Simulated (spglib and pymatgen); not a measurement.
**Pr$_{3}$Si$_{2}$ClO$_{8}$: a form to analyse**

Space group C2/c (No. 15); a = 14.258 Å, b = 6.462 Å, c = 8.823 Å, α = γ = 90.00°, β = 98.32°

```tsv
atom	site	symmetry	x	y	z
Pr	8f	1	0.1858	0.1055	0.6715
Pr	4e	2	0.0000	0.4271	0.2500
Si	8f	1	0.1583	0.4462	0.0259
Cl	4e	2	0.0000	0.0250	0.7500
O	8f	1	0.3455	0.1127	0.1535
O	8f	1	0.2389	0.0581	0.4187
O	8f	1	0.0777	0.6253	0.0331
O	8f	1	0.1450	0.2630	0.1455
```

Primitive lattice vectors (Å):
```
 7.1292  -3.2310   0.0000
 7.1292   3.2310   0.0000
-1.2770   0.0000   8.7303
```

**Question.** Compute the reciprocal basis b1, b2, b3 (a_i·b_j = 2π δ_ij).

**Answer.** rows in 1/Å:
```
 0.4407  -0.9723   0.0645
 0.4407   0.9723   0.0645
 0.0000   0.0000   0.7197
```

Zone volume 0.6167 Å⁻³.

**Question.** Reduce the Γ-centred 4×4×4 Monkhorst–Pack mesh by symmetry and time reversal: how many points are left?

**Answer.** 24 of 64.

Coordinates from mp-554826 of the Materials Project (computed, not measured). Analysis: spglib and pymatgen, 0.01 Å.
